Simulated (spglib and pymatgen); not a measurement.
The cell below is in an arbitrary setting: basis, origin, orientation and order of atoms are not standard.

```
Na2ScPCO7
1.0
    5.18366    -6.67148     9.00225
    5.18905     0.00000     0.00000
    5.18905     6.67148     0.00000
C Na O P Sc
2 4 14 2 2
Direct
  0.33499   0.58402   0.24128
  0.49019   0.31742   0.89648
  0.19109   0.63602   0.84378
  0.19109   0.12882   0.35098
  0.63409   0.26542   0.29398
  0.63409   0.77262   0.78678
  0.99619   0.71452   0.90248
  0.97739   0.48192   0.38368
  0.55169   0.96652   0.95798
  0.58759   0.31302   0.99388
  0.23759   0.58842   0.14388
  0.75549   0.40212   0.47388
  0.06969   0.87512   0.28808
  0.35309   0.62922   0.75938
  0.47209   0.27222   0.37838
  0.27349   0.93492   0.17978
  0.82899   0.18692   0.23528
  0.06969   0.49932   0.66388
  0.75549   0.02632   0.84968
  0.84779   0.41952   0.75408
  0.98869   0.75752   0.39498
  0.83649   0.14392   0.74278
  0.05189   0.20972   0.95818
  0.77329   0.69172   0.17958
```

Question: Determine the space group and list the independent atoms.

Answer: Monoclinic, point group 2/m, Pearson symbol mP24; the primitive cell holds 24 atoms. Sites, in one of the equivalent choices of origin:

Space group P2₁/m (No. 11); a = 5.189 Å, b = 6.671 Å, c = 9.002 Å, α = 90.00°, β = 90.03°, γ = 90.00°

```csv
atom,site,symmetry,x,y,z
Na,4f,1,0.2387,0.0036,0.7785
Sc,2e,m,0.2124,0.2500,0.3607
P,2e,m,0.2910,0.7500,0.4239
C,2e,m,0.2719,0.2500,0.0776
O,2e,m,0.3095,0.2500,0.9405
O,2e,m,0.0440,0.2500,0.1391
O,2e,m,0.4623,0.2500,0.1750
O,4f,1,0.1993,0.5621,0.3429
O,2e,m,0.8190,0.2500,0.4164
O,2e,m,0.4108,0.2500,0.5648
```

Coordinates from mp-767518 of the Materials Project (computed, not measured). Analysis: spglib and pymatgen, 0.01 Å.
